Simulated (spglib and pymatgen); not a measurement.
Given:

```
CELL_PARAMETERS angstrom
      0.00000     5.08153     5.08153
      5.08153     0.00000     5.08153
      5.08153     5.08153     0.00000
ATOMIC_POSITIONS crystal
  Rb 0.75000 0.75000 0.75000
  Rb 0.25000 0.25000 0.25000
  Sc 0.00000 0.00000 0.00000
  Cu 0.50000 0.50000 0.50000
  Cl 0.75263 0.24737 0.24737
  Cl 0.24737 0.75263 0.75263
  Cl 0.24737 0.75263 0.24737
  Cl 0.75263 0.24737 0.75263
  Cl 0.24737 0.24737 0.75263
  Cl 0.75263 0.75263 0.24737
```

### Question
Reduce this cell to its standard setting and name the space group.

### Answer
Cubic, point group m-3m, Pearson symbol cF40; the primitive cell holds 10 atoms. Sites, in one of the equivalent choices of origin:

Space group Fm-3m (No. 225); a = b = c = 10.163 Å, α = β = γ = 90.00°

| atom | site | symmetry | x | y | z |
|---|---|---|---|---|---|
| Rb | 8c | -43m | 0.2500 | 0.2500 | 0.2500 |
| Sc | 4a | m-3m | 0.0000 | 0.0000 | 0.0000 |
| Cu | 4b | m-3m | 0.5000 | 0.5000 | 0.5000 |
| Cl | 24e | 4m.m | 0.0000 | 0.0000 | 0.2474 |

The structure is the DFT-relaxed one (GGA, GGA+U or r2SCAN) of Materials Project entry mp-1113560. By spglib and pymatgen, symprec 0.01 Å.
